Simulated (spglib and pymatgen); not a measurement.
## CaLaSi$_{4}$: a form to analyse

An unreduced description of a crystal follows.

```cif
data_CaLaSi4
_chemical_formula_sum 'Ca1 La1 Si4'
_space_group_name_H-M_alt 'P 1'
_space_group_IT_number 1
_cell_length_a 9.62961
_cell_length_b 6.18706
_cell_length_c 7.37901
_cell_angle_alpha 114.786
_cell_angle_beta 154.285
_cell_angle_gamma 50.021
loop_
_space_group_symop_operation_xyz
  'x, y, z'
loop_
_atom_site_label
_atom_site_type_symbol
_atom_site_fract_x
_atom_site_fract_y
_atom_site_fract_z
_atom_site_occupancy
Ca1 Ca 0.46978 0.78421 0.15635 1
La1 La 0.96978 0.03421 0.15635 1
Si1 Si 0.46978 0.19822 0.98437 1
Si2 Si 0.96978 0.44825 0.98443 1
Si3 Si 0.46978 0.37020 0.32833 1
Si4 Si 0.96978 0.62017 0.32827 1
```

Task: What is the symmetry of this crystal? Give space group, standard cell and sites.

Result: Tetragonal, point group -42m, Pearson symbol tI12; the primitive cell holds 6 atoms. Sites, in one of the equivalent choices of origin:

Space group I-4m2 (No. 119); a = b = 4.3749 Å, c = 13.3985 Å, α = β = γ = 90.00°

```json
[
 {"atom": "Ca", "site": "2d", "symmetry": "-4m2", "x": "0.5000", "y": "0.0000", "z": "0.2500"},
 {"atom": "La", "site": "2a", "symmetry": "-4m2", "x": "0.0000", "y": "0.0000", "z": "0.0000"},
 {"atom": "Si", "site": "4f", "symmetry": "2mm.", "x": "0.0000", "y": "0.5000", "z": "0.1640"},
 {"atom": "Si", "site": "4e", "symmetry": "2mm.", "x": "0.0000", "y": "0.0000", "z": "0.4140"}
]
```

Coordinates from mp-1227055 of the Materials Project (computed, not measured). By spglib and pymatgen, symprec 0.01 Å.
